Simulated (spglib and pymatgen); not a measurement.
Total pair distribution g(r) of the ideal crystal, all pairs weighted alike, broadened by a Gaussian of σ = 0.08 Å:

```
r (Å) | g(r)
      2.0 |  0.00
      2.1 |  0.01
      2.2 | ## 0.24
      2.3 | ############# 1.29
      2.4 | ################## 1.79
      2.5 | ############## 1.35
      2.6 | ####### 0.72
      2.7 | ## 0.21
      2.8 | ######### 0.86
      2.9 | ################### 1.88
      3.0 | ##################### 2.10
      3.1 | ############################## 2.97
      3.2 | ######################### 2.46
      3.3 | ############## 1.36
      3.4 | #### 0.40
      3.5 |  0.04
      3.6 |  0.02
      3.7 | ### 0.32
      3.8 | ########## 1.04
      3.9 | ############ 1.16
      4.0 | ################# 1.71
      4.1 | ########################### 2.66
      4.2 | ################ 1.60
      4.3 | ##### 0.46
      4.4 | ## 0.21
      4.5 | # 0.10
      4.6 | ### 0.33
      4.7 | ############ 1.24
      4.8 | ############### 1.52
      4.9 | ####### 0.74
      5.0 | ### 0.31
      5.1 | ######### 0.87
      5.2 | ################# 1.66
      5.3 | ############# 1.27
      5.4 | ##### 0.50
      5.5 | ## 0.15
      5.6 | #### 0.40
      5.7 | ############### 1.49
      5.8 | ####################### 2.32
      5.9 | ############## 1.42
      6.0 | ##### 0.52
```

Problem. Which structure gives this pair distribution?
(A) GaNi6Ge, P4/mmm (No. 123), a = b = 3.5339 Å, c = 7.0706 Å, α = β = γ = 90.00°
(B) Nd2NiGe6, Amm2 (No. 38), a = 4.1259 Å, b = 4.0752 Å, c = 21.8921 Å, α = β = γ = 90.00°
(C) Tm2NiGe6, Amm2 (No. 38), a = 4.0208 Å, b = 3.9967 Å, c = 21.2150 Å, α = β = γ = 90.00°
(D) GaNi4Ge3, Cm (No. 8), a = 11.6289 Å, b = 3.8194 Å, c = 4.8896 Å, α = γ = 90.00°, β = 100.53°

Solution. B, Nd2NiGe6, Amm2 (No. 38), a = 4.1259 Å, b = 4.0752 Å, c = 21.8921 Å, α = β = γ = 90.00°

Other candidates: GaNi6Ge, DFT-relaxed, Materials Project mp-1224860; GaNi4Ge3, DFT-relaxed, Materials Project mp-1224925; Tm2NiGe6, DFT-relaxed, Materials Project mp-1205942.

Structure: Materials Project mp-1205918, relaxed with DFT. By spglib and pymatgen, symprec 0.01 Å.
